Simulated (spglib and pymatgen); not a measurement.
Space group P-1 (No. 2); a = 5.057 Å, b = 5.245 Å, c = 7.817 Å, α = 108.98°, β = 108.00°, γ = 90.42°

| atom | site | symmetry | x | y | z |
|---|---|---|---|---|---|
| Cu | 1h | -1 | 0.5000 | 0.5000 | 0.5000 |
| Cu | 1a | -1 | 0.0000 | 0.0000 | 0.0000 |
| H | 2i | 1 | 0.1773 | 0.5954 | 0.2216 |
| H | 2i | 1 | 0.0208 | 0.5085 | 0.6853 |
| S | 2i | 1 | 0.3916 | 0.0703 | 0.7551 |
| O | 2i | 1 | 0.2598 | 0.1634 | 0.9074 |
| O | 2i | 1 | 0.2947 | 0.8418 | 0.1539 |
| O | 2i | 1 | 0.6619 | 0.2335 | 0.3268 |
| O | 2i | 1 | 0.2874 | 0.1982 | 0.6102 |
| O | 2i | 1 | 0.1469 | 0.4530 | 0.2759 |

Problem. Generate every atomic position in the conventional cell.

Solution. 18 atoms, in fractional coordinates:

```csv
atom,x,y,z
Cu,0.5000,0.5000,0.5000
Cu,0.0000,0.0000,0.0000
H,0.1773,0.5954,0.2216
H,0.8227,0.4046,0.7784
H,0.0208,0.5085,0.6853
H,0.9792,0.4915,0.3147
S,0.3916,0.0703,0.7551
S,0.6084,0.9297,0.2449
O,0.2598,0.1634,0.9074
O,0.7402,0.8366,0.0926
O,0.2947,0.8418,0.1539
O,0.7053,0.1582,0.8461
O,0.3381,0.7665,0.6732
O,0.6619,0.2335,0.3268
O,0.2874,0.1982,0.6102
O,0.7126,0.8018,0.3898
O,0.1469,0.4530,0.2759
O,0.8531,0.5470,0.7241
```

Coordinates from mp-24522 of the Materials Project (computed, not measured). (spglib and pymatgen; tolerance 0.01 Å.)
